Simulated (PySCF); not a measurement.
Gas-phase reaction: ZnF2 + 2 Br2 → ZnBr2 + 2 BrF

Energies from PySCF, thermal terms from the rigid-rotor harmonic-oscillator model, ideal gas at 1 bar. † marks an energy on the PBE0/def2-TZVP geometry and frequencies; other levels use their own. CCSD(T) freezes the core. 6-31G* has spherical d functions here. All species are closed-shell singlets. Br, Zn: all electrons, no relativistic terms. CCSD(T) isn't extrapolated to the basis-set limit; its ΔH°(298 K) is 118.7 kJ in def2-SVP and 132.1 kJ in def2-TZVPP. The harmonic model lacks anharmonicity and excited electronic states, which grow with temperature; levels with a mode under 35 cm⁻¹ are left out. Soft modes under 120 cm⁻¹ make the harmonic entropy rough for ZnBr2.

ΔH° and ΔS° at 298 K: BLYP/def2-TZVP† 133 kJ, 14 J/K; CCSD(T)/def2-SVP† 119 kJ, 14 J/K; HF/6-31G* 138 kJ, 15 J/K; PBE0/def2-TZVP 125 kJ, 14 J/K; ωB97X-V/def2-TZVP† 120 kJ, 14 J/K.

Problem. With the heat capacities included, give log10 K (1 bar) at 600, 800, 1000, 1200, 1400 K from BLYP/def2-TZVP†, CCSD(T)/def2-SVP†, HF/6-31G*, PBE0/def2-TZVP, ωB97X-V/def2-TZVP†.

Solution. 
```tsv
T (K)	BLYP/def2-TZVP†	CCSD(T)/def2-SVP†	HF/6-31G*	PBE0/def2-TZVP	ωB97X-V/def2-TZVP†
600	-10.8	-9.6	-11.2	-10.1	-9.7
800	-7.9	-7.0	-8.2	-7.4	-7.1
1000	-6.2	-5.5	-6.4	-5.8	-5.5
1200	-5.0	-4.4	-5.2	-4.7	-4.5
1400	-4.2	-3.7	-4.4	-3.9	-3.7
```
